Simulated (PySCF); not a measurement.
Gas-phase reaction: 4 CH₃SiH + 3 C₂H₆ + C₂H₂ (acetylene) ⇌ 4 (CH₃)₃Si

Computed with PySCF and rigid-rotor harmonic-oscillator thermochemistry at 1 bar. † marks an energy on the PBE0/def2-TZVP geometry and frequencies; other levels use their own. MP2 freezes the core. 6-31G* has spherical d functions here. Open shells (unrestricted): (CH₃)₃Si (multiplicity 2); the rest are closed-shell singlets. B3LYP is the form with VWN-RPA correlation. CH₃SiH, (CH₃)₃Si: computed as isolated molecules; such fragments, hydroxides, amides, oligomers or adducts are transient or little studied in the gas. MP2 isn't extrapolated to the basis-set limit; its ΔH°(298 K) is -710.6 kJ in def2-SVP and -773.1 kJ in def2-TZVPP. The harmonic model lacks anharmonicity and excited electronic states, which grow with temperature; levels with a mode under 35 cm⁻¹ are left out. Internal rotation in CH₃SiH, C₂H₆, (CH₃)₃Si is treated as a harmonic vibration of one conformer, which makes the entropy rough.

ΔH° and ΔS° at 298 K: B3LYP/def2-TZVP† -648 kJ, -578 J/K; HF/6-31G* -697 kJ, -574 J/K; M06-2X/def2-TZVP† -731 kJ, -578 J/K; MP2/def2-SVP† -711 kJ, -578 J/K.

Question: With the heat capacities included, give log10 K (1 bar) at 600, 800, 1000, 1400, 2500 K from B3LYP/def2-TZVP†, HF/6-31G*, M06-2X/def2-TZVP†, MP2/def2-SVP†.

Answer: 
```tsv
T (K)	B3LYP/def2-TZVP†	HF/6-31G*	M06-2X/def2-TZVP†	MP2/def2-SVP†
600	26.7	31.1	33.8	32.1
800	13.0	16.3	18.3	17.0
1000	4.9	7.6	9.2	8.1
1400	-4.1	-2.2	-1.1	-1.8
2500	-13.4	-12.3	-11.7	-12.1
```
